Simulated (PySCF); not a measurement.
AlCl2, SMILES [Cl][Al+][Cl], charge +1.

Geometry: TPSSh-D3(BJ)/def2-TZVP. The multiplicity is an assumed one; other spin states were not compared. The isomer is the one that the SMILES or the coordinates give; other isomers of the formula were not compared.

Computed with C-PCM-M06-2X/def2-SVP (PySCF 2.14.0).

The values are the electrostatic part of the solvation free energy, E(continuum) − E(gas) at the gas-phase geometry, in a cavity of scaled van der Waals radii (PySCF's table); cavitation and dispersion terms are not included. A continuum can't describe solvent molecules that bind to the metal. In vacuum the orbital gap is 9.03 eV.

Computed values in water (ε = 78.36), acetonitrile (ε = 35.69), dichloromethane (ε = 8.93):
```tsv
solvent	ε	ΔG(elec) (kcal/mol)	gap (eV)
water	78.36	-73.0	9.46
acetonitrile	35.69	-71.8	9.45
dichloromethane	8.93	-65.4	9.41
```
